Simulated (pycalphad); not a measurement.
Computed with pycalphad from the COST 507 light-alloy database (1999), at 1 atm. The data set is of 1999 and partly superseded. Phase fractions are per mole of atoms. Kinetics are ignored, which matters at the lower temperatures.

Problem. Give the equilibrium state of Al-0.24Mg-3.31Li (at.%) at 500 K.

Solution. 
```
T = 500.00 K, P = 101325 Pa, N = 1 mol of atoms
G = -16878 J/mol, H = 4347 J/mol, S = 42.45 J/(mol K)  (SER reference)
chemical potentials (J/mol): Al -15712, Mg -35088, Li -49523
phase             fraction      x(Al)      x(Mg)      x(Li)
FCC_A1              0.9879     0.9698     0.0024     0.0278
ALLI                0.0121     0.5294   1.83e-05     0.4705
```

Database names, with the compositions (at.%) that they take in these runs: ALLI: Al 52 Li 47. FCC_A1 is fcc.
